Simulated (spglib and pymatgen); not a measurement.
```cif
data_Ce4Mg2Si4
_chemical_formula_sum 'Ce4 Mg2 Si4'
_space_group_name_H-M_alt 'P4/mbm'
_space_group_IT_number 127
_space_group_name_Hall '-P 4 2ab'
_cell_length_a 7.38451
_cell_length_b 7.38451
_cell_length_c 4.34390
_cell_angle_alpha 90.000
_cell_angle_beta 90.000
_cell_angle_gamma 90.000
loop_
_atom_site_label
_atom_site_type_symbol
_atom_site_symmetry_multiplicity
_atom_site_Wyckoff_symbol
_atom_site_fract_x
_atom_site_fract_y
_atom_site_fract_z
_atom_site_occupancy
Ce1 Ce 4 h 0.32011 0.17989 0.50000 1
Mg1 Mg 2 a 0.00000 0.00000 0.00000 1
Si1 Si 4 g 0.11456 0.38544 0.00000 1
```

Problem. Decompose the zone-centre vibrations into irreducible representations and say which are IR or Raman active.

Solution. Point group 4/mmm, 10 atoms in the primitive cell, 30 modes. Γ = 2A1g + 2A2g + 2B1g + 2B2g + 2Eg + A1u + 3A2u + 2B1u + 6Eu. Acoustic: A2u + Eu. IR active: 2A2u + 5Eu. Raman active: 2A1g + 2B1g + 2B2g + 2Eg. Silent: 2A2g + A1u + 2B1u. (Labels as in phonopy's character tables, standard setting.)

Structure: Materials Project mp-505296, relaxed with DFT. Analysis: spglib and pymatgen, 0.01 Å.
